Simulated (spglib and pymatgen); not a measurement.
## CeMgCu$_{2}$ in P6₃/mmc

Space group P6₃/mmc (No. 194); a = b = 4.592 Å, c = 8.519 Å, α = β = 90.00°, γ = 120.00°

```json
[
 {"atom": "Ce", "site": "2c", "symmetry": "-6m2", "x": "0.3333", "y": "0.6667", "z": "0.2500"},
 {"atom": "Mg", "site": "2a", "symmetry": "-3m.", "x": "0.0000", "y": "0.0000", "z": "0.0000"},
 {"atom": "Cu", "site": "4f", "symmetry": "3m.", "x": "0.6667", "y": "0.3333", "z": "0.0836"}
]
```

Describe the stacking of atomic layers parallel to (001) and the surface mesh of an ideal cut.

Surface mesh 4.592 Å × 4.592 Å, angle 120.0°, area 18.26 Å². The stacking repeats (up to a lateral shift) every 8.519 Å. Layers (atoms within 0.1 Å grouped), per mesh:

| layer | height (Å) | atoms | gap to next (Å) |
|---|---|---|---|
| 1 | 0.00 | Cu | 0.71 |
| 2 | 0.71 | Mg | 0.71 |
| 3 | 1.42 | Cu | 1.42 |
| 4 | 2.84 | Ce | 1.42 |
| 5 | 4.26 | Cu | 0.71 |
| 6 | 4.97 | Mg | 0.71 |
| 7 | 5.68 | Cu | 1.42 |
| 8 | 7.10 | Ce | 1.42 |

Coordinates from mp-22237 of the Materials Project (computed, not measured). (spglib and pymatgen; tolerance 0.01 Å.)
